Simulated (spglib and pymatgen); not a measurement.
Space group P6₃/mmc (No. 194); a = 5.1186 Å, b = 5.1186 Å, c = 4.1155 Å, α = 90.00°, β = 90.00°, γ = 120.00°

```
atom  site  symmetry       x       y       z
----  ----  --------  ------  ------  ------
Ta      2c      -6m2  0.3333  0.6667  0.2500
Co      6h       mm2  0.3155  0.1578  0.2500
```

All Ta atoms are moved by 0.15 Å along [010], the rest is kept.

### Question
Give the symmetry of the changed crystal and its independent sites.

### Answer
Orthorhombic, point group mm2 (order 4, from 24), Pearson symbol oS16. Geometry alone; nothing is said of energy. Sites in one of the equivalent settings:

Space group Ama2 (No. 40); a = 4.115 Å, b = 8.866 Å, c = 5.119 Å, α = 90.00°, β = 90.00°, γ = 90.00°

```json
[
 {"atom": "Ta", "site": "4b", "symmetry": "m..", "x": "0.2500", "y": "0.1667", "z": "0.5293"},
 {"atom": "Co", "site": "4b", "symmetry": "m..", "x": "0.7500", "y": "0.0789", "z": "0.2366"},
 {"atom": "Co", "site": "4b", "symmetry": "m..", "x": "0.2500", "y": "0.4211", "z": "0.2634"},
 {"atom": "Co", "site": "4b", "symmetry": "m..", "x": "0.2500", "y": "0.1578", "z": "0.0000"}
]
```

Structure: Materials Project mp-1095124, relaxed with DFT. (spglib and pymatgen; tolerance 0.01 Å.)
